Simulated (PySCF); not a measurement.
Gas-phase reaction: 2 BH + 2 N + 2 Cl₂ + H₂ → 2 BCl₂NH₂

Method: PySCF energies (xtb for GFN2) plus ideal-gas RRHO corrections (1 bar). † marks an energy on the PBE0/def2-TZVP geometry and frequencies; other levels use their own. MP2 and CCSD(T) freeze the core. 6-31G* has spherical d functions here. Open shells (unrestricted): N (multiplicity 4); the rest are closed-shell singlets. GFN2 has no spin-polarisation term. B3LYP is the form with VWN-RPA correlation. BCl₂NH₂: computed as isolated molecules; such fragments, hydroxides, amides, oligomers or adducts are transient or little studied in the gas. MP2 isn't extrapolated to the basis-set limit; its ΔH°(298 K) is -2760.0 kJ in def2-SVP and -2738.7 kJ in def2-TZVPP. CCSD(T) isn't extrapolated to the basis-set limit; its ΔH°(298 K) is -2600.3 kJ in def2-SVP and -2578.6 kJ in def2-TZVPP. The harmonic model lacks anharmonicity and excited electronic states, which grow with temperature; levels with a mode under 35 cm⁻¹ are left out. Internal rotation in BCl₂NH₂ is treated as a harmonic vibration of one conformer, which makes the entropy rough.

ΔH° and ΔS° at 298 K: B3LYP/def2-TZVP† -2649 kJ, -638 J/K; BLYP/def2-TZVP† -2627 kJ, -638 J/K; CCSD(T)/def2-TZVPP† -2579 kJ, -638 J/K; GFN2-xTB -3216 kJ, -631 J/K; HF/6-31G* -2111 kJ, -642 J/K; MP2/def2-SVP† -2760 kJ, -638 J/K.

Question: With the heat capacities included, give log10 K (1 bar) at 1200, 1400, 1800, 2000, 2500 K from B3LYP/def2-TZVP†, BLYP/def2-TZVP†, CCSD(T)/def2-TZVPP†, GFN2-xTB, HF/6-31G*, MP2/def2-SVP†.

Answer: 
```tsv
T (K)	B3LYP/def2-TZVP†	BLYP/def2-TZVP†	CCSD(T)/def2-TZVPP†	GFN2-xTB	HF/6-31G*	MP2/def2-SVP†
1200	81.2	80.2	78.1	106.5	57.4	86.0
1400	64.7	63.9	62.1	86.5	44.2	68.8
1800	42.7	42.1	40.7	59.8	26.7	46.0
2000	35.1	34.5	33.2	50.6	20.6	38.0
2500	21.3	20.8	19.8	33.9	9.6	23.6
```
